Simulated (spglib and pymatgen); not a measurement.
Simulated powder pattern, Cu Kα, λ = 1.54184 Å (kinematic, ideal powder, no thermal factors, no anomalous dispersion; the 14 strongest lines at most, above 1 %, up to 2θ = 90°):

```json
[
 {"2θ (°)": "25.74", "I/Imax (%)": "100"},
 {"2θ (°)": "31.36", "I/Imax (%)": "33"},
 {"2θ (°)": "34.13", "I/Imax (%)": "43"},
 {"2θ (°)": "34.69", "I/Imax (%)": "63"},
 {"2θ (°)": "40.15", "I/Imax (%)": "18"},
 {"2θ (°)": "41.48", "I/Imax (%)": "82"},
 {"2θ (°)": "44.94", "I/Imax (%)": "54"},
 {"2θ (°)": "52.51", "I/Imax (%)": "29"},
 {"2θ (°)": "57.99", "I/Imax (%)": "28"},
 {"2θ (°)": "59.46", "I/Imax (%)": "25"},
 {"2θ (°)": "61.82", "I/Imax (%)": "19"},
 {"2θ (°)": "65.44", "I/Imax (%)": "17"},
 {"2θ (°)": "77.53", "I/Imax (%)": "23"},
 {"2θ (°)": "80.51", "I/Imax (%)": "22"}
]
```

Q: Which structure gives this pattern?
(A) Ce(FeSi)2, I4/mmm (No. 139), a = b = 4.0004 Å, c = 9.4130 Å, α = β = γ = 90.00°
(B) CeFeSi, P4/nmm, origin choice 1 (No. 129), a = b = 4.0340 Å, c = 6.7383 Å, α = β = γ = 90.00°
(C) Ca(FeSi)2, I4/mmm (No. 139), a = b = 3.9439 Å, c = 9.8873 Å, α = β = γ = 90.00°
(D) Fe(SiP)4, P1 (No. 1), a = 4.8685 Å, b = 5.5377 Å, c = 6.0547 Å, α = 85.37°, β = 68.38°, γ = 70.41°

A: B, CeFeSi, P4/nmm, origin choice 1 (No. 129), a = b = 4.0340 Å, c = 6.7383 Å, α = β = γ = 90.00°

Other candidates: Ca(FeSi)2, DFT-relaxed, Materials Project mp-1068250; Ce(FeSi)2, DFT-relaxed, Materials Project mp-3035; Fe(SiP)4, DFT-relaxed, Materials Project mp-9198.

Structure: Materials Project mp-20245, relaxed with DFT. (spglib and pymatgen; tolerance 0.01 Å.)
